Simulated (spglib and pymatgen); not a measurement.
Space group C2/c (No. 15); a = 14.435 Å, b = 6.743 Å, c = 10.421 Å, α = 90.00°, β = 122.19°, γ = 90.00°

| atom | site | symmetry | x | y | z |
|---|---|---|---|---|---|
| Y | 8f | 1 | 0.0367 | 0.2553 | 0.4656 |
| Y | 8f | 1 | 0.3583 | 0.1224 | 0.1643 |
| Si | 8f | 1 | 0.1815 | 0.0906 | 0.3069 |
| O | 8f | 1 | 0.4823 | 0.0953 | 0.1027 |
| O | 8f | 1 | 0.2993 | 0.4310 | 0.0638 |
| O | 8f | 1 | 0.2966 | 0.1471 | 0.3246 |
| O | 8f | 1 | 0.1193 | 0.2862 | 0.3209 |
| O | 8f | 1 | 0.0901 | 0.0034 | 0.1403 |

Primitive lattice vectors (Å):
```
 7.2176  -3.3714   0.0000
 7.2176   3.3714   0.0000
-5.5513   0.0000   8.8194
```

Give the reciprocal lattice vectors (with 2π) and the volume of the Brillouin zone.

rows in 1/Å:
```
 0.4353  -0.9318   0.2740
 0.4353   0.9318   0.2740
 0.0000   0.0000   0.7124
```

Zone volume 0.5779 Å⁻³.

Reduce the Γ-centred 6×6×4 Monkhorst–Pack mesh by symmetry and time reversal: how many points are left?

47 of 144.

The structure is the DFT-relaxed one (GGA, GGA+U or r2SCAN) of Materials Project entry mp-3520. (spglib and pymatgen; tolerance 0.01 Å.)
